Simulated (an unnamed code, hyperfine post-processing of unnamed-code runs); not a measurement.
# Li3Fe3NiO8: paramagnetic NMR shifts, part 2 of 2

Wanted: contact shifts and dipolar anisotropies of 7Li, 17O and Ni in paramagnetic Li3Fe3NiO8 at 298 K.

DFT, PBEsol+U, plane-wave PAW, default files, collinear spin, scalar-relativistic.

So far. Step 2 (Saturated spin state): Spin density in the ac plane of the conventional cell at fractional y = 0.000, with atoms of Ni and Fe and O and Li within 0.2 Å of it.

## Step 3: Reversing single moments

Above the ordering point the moments are not free: their couplings set the Weiss constant, which scales every shift. Reversing one ion measures these couplings, and shows at once how much of each shift that ion sends.

Input file input.yaml:

```yaml
crystal:
  lattice:
    - [2.9511719492, 1.7038599193, 4.87555418]
    - [-2.9511719492, 1.7038599193, 4.87555418]
    - [0.0, -3.4077198386, 4.87555418]
  atoms:
    - { symbol: Ni, position: [0.0, 0.0, 0.0] }
    - { symbol: Fe, position: [0.5, 0.5, 0.0], spin: -3.9 }
    - { symbol: Fe, position: [0.0, 0.5, 0.5], spin: 3.9 }
    - { symbol: Fe, position: [0.5, 0.0, 0.5], spin: 3.9 }
    - { symbol: O, position: [0.7746532296, 0.7746532296, 0.2373728467] }
    - { symbol: O, position: [0.2373728467, 0.7746532296, 0.7746532296] }
    - { symbol: O, position: [0.7746532296, 0.2373728467, 0.7746532296] }
    - { symbol: O, position: [0.2253467704, 0.2253467704, 0.7626271533] }
    - { symbol: O, position: [0.2576542476, 0.2576542476, 0.2576542476] }
    - { symbol: O, position: [0.7626271533, 0.2253467704, 0.2253467704] }
    - { symbol: O, position: [0.2253467704, 0.7626271533, 0.2253467704] }
    - { symbol: O, position: [0.7423457524, 0.7423457524, 0.7423457524] }
    - { symbol: Li, position: [0.0, 0.0, 0.5] }
    - { symbol: Li, position: [0.5, 0.0, 0.0] }
    - { symbol: Li, position: [0.0, 0.5, 0.0] }
magnetization:
  spin_polarized: true
kpoints:
  mp_grid: { grid: [4, 4, 4] }
scf:
  lower_state_search: "off"
  occupations: { method: fermi_dirac, width: 0.02 }
hamiltonian:
  xc: pbesol
  hubbard: [{ species: Fe, l: d, u_eff: 4 }]
output:
  efg:
    contact_densities: true
    quadrupole_moments_barn: { Ni: 0.162, O: -0.02558, Li: -0.0401 }
  forces: false
```

On the command line:

```
> dft run input.yaml --threads 4 --pin off --max-ram 8192MiB --backend cpu --events-out ev --progress --plain --runs-dir out
```

The log of the run:

```text
[a pick of lines, long numbers rounded; other set-up, energy and force rows are left out]
[...]
atom   1  Ni V_zz =    -1.927040   η = 0.0590   by run symmetry: allowed   C_q = -7.5485 MHz
[...]
atom   2  Fe V_zz =    +4.304241   η = 0.0871   by run symmetry: allowed
[...]
atom   3  Fe V_zz =    +4.334005   η = 0.0511   by run symmetry: allowed
[...]
atom   4  Fe V_zz =    +4.334005   η = 0.0511   by run symmetry: allowed
[...]
atom   5  O  V_zz =    +8.293870   η = 0.1310   by run symmetry: allowed   C_q = -5.1299 MHz
[...]
atom   6  O  V_zz =    +8.363618   η = 0.1510   by run symmetry: allowed   C_q = -5.1731 MHz
[...]
atom   7  O  V_zz =    +8.363618   η = 0.1510   by run symmetry: allowed   C_q = -5.1731 MHz
[...]
atom   8  O  V_zz =    +8.293870   η = 0.1310   by run symmetry: allowed   C_q = -5.1299 MHz
[...]
atom   9  O  V_zz =    -0.445076   η = 0.4520   by run symmetry: allowed   C_q = +0.2753 MHz
[...]
atom  10  O  V_zz =    +8.363618   η = 0.1510   by run symmetry: allowed   C_q = -5.1731 MHz
[...]
atom  11  O  V_zz =    +8.363618   η = 0.1510   by run symmetry: allowed   C_q = -5.1731 MHz
[...]
atom  12  O  V_zz =    -0.445076   η = 0.4520   by run symmetry: allowed   C_q = +0.2753 MHz
[...]
atom  13  Li V_zz =    -0.042298   η = 0.0648   by run symmetry: allowed   C_q = +0.0410 MHz
[...]
atom  14  Li V_zz =    -0.042036   η = 0.0571   by run symmetry: allowed   C_q = +0.0408 MHz
[...]
atom  15  Li V_zz =    -0.042036   η = 0.0571   by run symmetry: allowed   C_q = +0.0408 MHz
[...]
Occupation matrices written to <dir>
```

Run time: 20 s. Hardware: 4 threads of Arm Neoverse V2, shared host; peak memory 1 GiB; 79 s of CPU time.

The parallel state has -24243.0062 eV at zero smearing. Each flip reverses one ion with all its periodic images. It gives an energy and, by half the change of the contact field, the share of that set of ions in each shift at 298 K (ppm; atoms of one site can get unlike shares):

```csv
atom reversed,energy (eV),change (meV),Li,O(1),O(2),Ni
Fe2,-24243.0136,-7.5,137 / 2030,361 / 20000,20000,7570
```

In mean-field theory Θ = ΔE (S + 1) / (6 S k_B): Θ = -20 K. Couplings between an ion and its own images are missing, but in this cell they lie beyond the nearest magnetic neighbours. Θ = 0 is used for the shifts.

## Step 4: Cost against result

Spin transfer to the ligands hangs on how far the functional delocalises the open shell, so other levels show how much the fields depend on it.

Contact fields (T) with all moments parallel; times on 4 threads of Arm Neoverse V2, shared host. Each level takes the cutoff that its files ask for.

```csv
level,moment (μB),time,Li,O(1),O(2),Ni
PBEsol +U Fe 4 eV,15.00,11 s,0.439,7.68,11.4,4.29
r2SCAN,15.00,23 s,0.404,9.92,14.8,4.26
LDA +U Fe 4 eV,15.00,9 s,0.411,7.35,10.8,4.47
```

## Step 5: Scaling to the paramagnet

The shift is δ = B · g μB (S + 1) / (3 k_B (T − Θ)) with g = 2; at 298 K and Θ = 0 K one tesla gives 5260 ppm. The anisotropy is a sum over point dipoles on the Fe ions, scaled alike; on atoms bound to Fe, spin in their own p shell adds an anisotropy that this leaves out.

```csv
site,nucleus,δ_iso (ppm),with the calculated Θ,reduced anisotropy (ppm),asymmetry
Li,7Li,2310,2160,3920,0.61
O(1),17O,40400,37800,-5420,0.22
O(2),17O,59900,56100,-1020,0.00
Ni,Ni,22600,21100,-4910,0.00
```

The reduced anisotropy is δ_zz − δ_iso, with zz the principal value farthest from δ_iso. The Weiss constant adds its own doubt: exchange couplings from semilocal functionals with a U can miss even their sign, and a Θ lower by 100 K would lower every shift by 25 %.

7Li MAS at 11.7 T (193.6 MHz), 60 kHz, 298 K; contact and dipolar shift alone, no orbital or quadrupolar part; lines under 1.5 % of the strongest are left out. Lines of the NMR spectrum (strongest = 100):

```csv
position (ppm),label,intensity
-1409.3,Li -12,2.6
-1099.4,Li -11,7.4
-789.5,Li -10,18
-479.6,Li -9,37
-169.7,Li -8,58
140.1,Li -7,69
450.0,Li -6,61
759.9,Li -5,54
1069.8,Li -4,80
1379.7,Li -3,92
1689.6,Li -2,100
1999.5,Li -1,81
2309.4,Li centre,64
2619.3,Li +1,54
2929.2,Li +2,51
3239.1,Li +3,47
3549.0,Li +4,49
3858.9,Li +5,45
4168.8,Li +6,43
4478.7,Li +7,31
4788.6,Li +8,40
5098.4,Li +9,47
5408.3,Li +10,43
5718.2,Li +11,31
6028.1,Li +12,17
6338.0,Li +13,8.3
6647.9,Li +14,3.4
```

## Step 6: Results

```json
{"spin of Fe": "2.50", "Weiss constant, mean field (rough, not used)": "-20 K", "7Li contact shift at 298 K, Θ = 0 K": "2310 ppm", "17O contact shift at 298 K, Θ = 0 K": "40400, 59900 ppm", "Ni contact shift at 298 K, Θ = 0 K": "22600 ppm"}
```

What this shows: At 298 K the Fe moments shift 7Li on Li by 2310 ppm, 17O on O(1) by 40400 ppm, 17O on O(2) by 59900 ppm and Ni on Ni by 22600 ppm, scaled with a pure Curie law. No measured Weiss constant is at hand, and the one from single flips is too rough to scale with, so the shifts are given for a pure Curie law; each 30 K of Θ would move them by about 10 %. The calculated Θ of -20 K would multiply them by 0.94. Over the levels shown that keep the moment, the field at Li runs from 0.404 T (r2SCAN) to 0.439 T (PBEsol +U Fe 4 eV). 2 further runs of this session (trial settings, or flips that did not finish) are not shown. All this holds only well above the ordering temperature and the strongest exchange, neither of which is computed. The orbital (chemical) shift and the pseudocontact shift from g anisotropy are not included. For anions bound to the magnetic ion the point-dipole anisotropy lacks the spin in their own p orbitals, and their lines are broad and relax fast. On O(1) and O(2) total and valence fields differ by over a quarter of the total (by up to 0.38 times the total); that core part hangs on the functional and on the program's treatment of the cores, and where it exceeds the total neither size nor sign of the shift is settled. The dipole sum is for a spherical crystallite; bulk susceptibility, which broadens real lines, and quadrupolar couplings are left out.

[Logs are printed without paths, hosts, clocks, repeated set-up lines and the standing remarks that a program may print on its own settings, such as how far it seeks lower states.]

[Hosts, paths, dates, database ids (printed as entryN), source tags and the programs' standing remarks are cut or masked in the printed files.]
